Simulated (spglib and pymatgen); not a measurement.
# Rb₃FeF₆ in Fm-3m

```cif
data_F24Fe4Rb12
_chemical_formula_sum 'Rb12 Fe4 F24'
_space_group_name_H-M_alt 'Fm-3m'
_space_group_IT_number 225
_space_group_name_Hall '-F 4 2 3'
_cell_length_a 9.06355
_cell_length_b 9.06355
_cell_length_c 9.06355
_cell_angle_alpha 90.000
_cell_angle_beta 90.000
_cell_angle_gamma 90.000
loop_
_atom_site_label
_atom_site_type_symbol
_atom_site_symmetry_multiplicity
_atom_site_Wyckoff_symbol
_atom_site_fract_x
_atom_site_fract_y
_atom_site_fract_z
_atom_site_occupancy
Rb1 Rb 8 c 0.25000 0.25000 0.25000 1
Rb2 Rb 4 b 0.50000 0.50000 0.50000 1
Fe1 Fe 4 a 0.00000 0.00000 0.00000 1
F1 F 24 e 0.00000 0.00000 0.21346 1
```

Problem. Describe the stacking of atomic layers parallel to (001) and the surface mesh of an ideal cut.

Solution. Surface mesh 6.409 Å × 6.409 Å, angle 90.0°, area 41.07 Å². The stacking repeats (up to a lateral shift) every 4.532 Å. Layers (atoms within 0.1 Å grouped), per mesh:

```json
[
 {"layer": "1", "height (Å)": "0.00", "atoms": "F", "formal charge": "-1", "gap to next (Å)": "0.33"},
 {"layer": "2", "height (Å)": "0.33", "atoms": "Rb2", "formal charge": "+2", "gap to next (Å)": "0.33"},
 {"layer": "3", "height (Å)": "0.66", "atoms": "F", "formal charge": "-1", "gap to next (Å)": "1.93"},
 {"layer": "4", "height (Å)": "2.60", "atoms": "F4 Fe Rb", "formal charge": "0", "gap to next (Å)": "1.93"}
]
```

With formal charges Rb +1, Fe +3, F -1: the layers are charged, but a repeat unit that starts at layer 1 has no dipole, Tasker type II (non-polar for that cut).

Coordinates from mp-1113833 of the Materials Project (computed, not measured). Worked out with spglib and pymatgen to 0.01 Å.
